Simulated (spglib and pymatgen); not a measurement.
Film: TbCoSi3, I4mm (No. 107), a = b = 4.0398 Å, c = 9.4910 Å, α = β = γ = 90.00°.

Substrate: Al2O3, R-3c, hexagonal axes (No. 167), a = b = 4.8050 Å, c = 13.1162 Å, α = β = 90.00°, γ = 120.00°; face (110).

Problem. How well do low-index faces of TbCoSi3 match Al2O3 (110)? Give a small common cell within about 3 % in length and 1 % in angle.

Solution. This is not unique; one that fits is lattice matching after Zur and McGill, cells up to 250 Å², about 3 % in length and 1 % in angle, strain as put on the film; geometry alone, chemistry at the interface ignored.

```csv
film face,film meshes,substrate meshes,area (Å²),side 1 (Å),side 2 (Å),angle (°),strain 1 (%),strain 2 (%)
(001),13,6,218.3,9.17,23.85,86.1,+1.6,+1.3
(100),none,–,–,–,–,–,–,–
(110),none,–,–,–,–,–,–,–
(101),none,–,–,–,–,–,–,–
```

Al2O3: The structure is the DFT-relaxed one (GGA, GGA+U or r2SCAN) of Materials Project entry mp-1143.

Structure: Materials Project mp-1069044, relaxed with DFT. Worked out with spglib and pymatgen to 0.01 Å.
